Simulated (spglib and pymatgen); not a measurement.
## BaCu9Sn4: one structure

```yaml
crystal:
  lattice:
    - [-4.36597, 4.36597, 6.31260]
    - [4.36597, -4.36597, 6.31260]
    - [4.36597, 4.36597, -6.31260]
  atoms:
    - { symbol: Ba, position: [0.75000, 0.75000, 0.00000] }
    - { symbol: Ba, position: [0.25000, 0.25000, 0.00000] }
    - { symbol: Cu, position: [0.43464, 0.93464, 0.71720] }
    - { symbol: Cu, position: [0.56536, 0.06536, 0.28280] }
    - { symbol: Cu, position: [0.93464, 0.21744, 0.50000] }
    - { symbol: Cu, position: [0.06536, 0.78256, 0.50000] }
    - { symbol: Cu, position: [0.21744, 0.71744, 0.28280] }
    - { symbol: Cu, position: [0.78256, 0.28256, 0.71720] }
    - { symbol: Cu, position: [0.71744, 0.43464, 0.50000] }
    - { symbol: Cu, position: [0.28256, 0.56536, 0.50000] }
    - { symbol: Cu, position: [0.05614, 0.20360, 0.25974] }
    - { symbol: Cu, position: [0.94386, 0.79640, 0.74026] }
    - { symbol: Cu, position: [0.20360, 0.94386, 0.14746] }
    - { symbol: Cu, position: [0.79640, 0.05614, 0.85254] }
    - { symbol: Cu, position: [0.44386, 0.70360, 0.14746] }
    - { symbol: Cu, position: [0.55614, 0.29640, 0.85254] }
    - { symbol: Cu, position: [0.29640, 0.44386, 0.74026] }
    - { symbol: Cu, position: [0.70360, 0.55614, 0.25974] }
    - { symbol: Cu, position: [0.00000, 0.50000, 0.50000] }
    - { symbol: Cu, position: [0.50000, 0.00000, 0.50000] }
    - { symbol: Sn, position: [0.05931, 0.55931, 0.86748] }
    - { symbol: Sn, position: [0.94069, 0.44069, 0.13252] }
    - { symbol: Sn, position: [0.55931, 0.69183, 0.50000] }
    - { symbol: Sn, position: [0.44069, 0.30817, 0.50000] }
    - { symbol: Sn, position: [0.69183, 0.19183, 0.13252] }
    - { symbol: Sn, position: [0.30817, 0.80817, 0.86748] }
    - { symbol: Sn, position: [0.19183, 0.05931, 0.50000] }
    - { symbol: Sn, position: [0.80817, 0.94069, 0.50000] }
```

Question: Convert this structure to an XYZ file.

Answer: 
```xyz
28
Lattice="-4.3660 4.3660 6.3126 4.3660 -4.3660 6.3126 4.3660 4.3660 -6.3126" Properties=species:S:1:pos:R:3 pbc="T T T"
Ba     0.0000     0.0000     9.4689
Ba     0.0000     0.0000     3.1563
Cu     5.3143     0.9483     4.1163
Cu    -0.9483     3.4177     2.1963
Cu    -0.9483     5.3143     4.1163
Cu     5.3143    -0.9483     2.1963
Cu     3.4177    -0.9483     4.1163
Cu     0.9483     5.3143     2.1963
Cu     0.9483     3.4177     4.1163
Cu     3.4177     0.9483     2.1963
Cu     1.7778     0.4902     0.0000
Cu     2.5881     3.8758     6.3126
Cu     3.8758    -2.5881     6.3126
Cu     0.4902     6.9541     0.0000
Cu     1.7778    -0.4902     6.3126
Cu     2.5881     4.8562     0.0000
Cu     3.8758     2.5881     0.0000
Cu     0.4902     1.7778     6.3126
Cu     4.3660     0.0000     0.0000
Cu     0.0000     4.3660     0.0000
Sn     5.9704     1.6044    -1.5710
Sn    -1.6044     2.7616     7.8836
Sn     2.7616     1.6044     4.7416
Sn     1.6044     2.7616     1.5710
Sn    -1.6044     2.7616     4.7416
Sn     5.9704     1.6044     1.5710
Sn     1.6044     2.7616    -1.5710
Sn     2.7616     1.6044     7.8836
```

Coordinates from mp-1192715 of the Materials Project (computed, not measured). Worked out with spglib and pymatgen to 0.01 Å.
